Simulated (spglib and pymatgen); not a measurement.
**HgPd: one structure**

An unreduced description of a crystal follows.

```
HgPd
1.0
   -5.31748    -0.21990    -0.11741
   -5.35751    -1.94147     4.91969
   -0.28607     3.31088     6.75513
Hg Pd
4 4
Direct
  0.96129   0.90058   0.04446
  0.96129   0.71346   0.54446
  0.33553   0.02634   0.73158
  0.96129   0.21346   0.23158
  0.65230   0.51856   0.73547
  0.65230   0.21346   0.54057
  0.65230   0.71346   0.23547
  0.26250   0.40836   0.04057
```

Question: What is the symmetry of this crystal? Give space group, standard cell and sites.

Answer: Cubic, point group 23, Pearson symbol cP8; the primitive cell holds 8 atoms. Sites, in one of the equivalent choices of origin:

Space group P2₁3 (No. 198); a = b = c = 5.3233 Å, α = β = γ = 90.00°

```
atom  site  symmetry       x       y       z
----  ----  --------  ------  ------  ------
Hg      4a       .3.  0.1564  0.1564  0.1564
Pd      4a       .3.  0.8474  0.8474  0.8474
```

Structure: Materials Project mp-8675, relaxed with DFT. Worked out with spglib and pymatgen to 0.01 Å.
